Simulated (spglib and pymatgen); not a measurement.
A powder of NiTe is trigonal.

Simulated powder pattern, Co Kα, λ = 1.79026 Å (kinematic, ideal powder, no thermal factors, no anomalous dispersion; the 18 strongest lines at most, above 1 %, up to 2θ = 90°):

```tsv
2θ (°)	I/Imax (%)
15.39	18
31.06	26
31.50	11
32.79	100
37.54	14
40.80	12
48.59	16
53.01	51
55.26	50
57.72	3.3
62.72	19
64.76	20
65.76	14
68.73	2.6
76.63	4.2
79.43	2.9
80.12	16
88.39	7.7
```

Problem. What lattice and cell parameters give these lines?

Solution. Centring R, a = 3.8603 Å, b = 3.8603 Å, c = 20.0584 Å, α = 90.00°, β = 90.00°, γ = 120.00°. Lines: 15.39° (0003), 31.06° (0006), 31.50° (1 0 -1 1), 32.79° (0 1 -1 2), 37.54° (1 0 -1 4), 40.80° (0 1 -1 5), 48.59° (1 0 -1 7), 53.01° (0 1 -1 8), 55.26° (1 1 -2 0), 57.72° (1 1 -2 3), 62.72° (1 0 -1 10), 64.76° (1 1 -2 6)+(0 0 0 12), 65.76° (2 0 -2 2), 68.73° (0 2 -2 4), 76.63° (0 2 -2 7), 79.43° (1 0 -1 13), 80.12° (2 0 -2 8), 88.39° (0 2 -2 10). The structure behind the pattern has space group R-3m, hexagonal axes (No. 166); the lines alone need not fix it.

Structure: Materials Project mp-10264, relaxed with DFT. (spglib and pymatgen; tolerance 0.01 Å.)
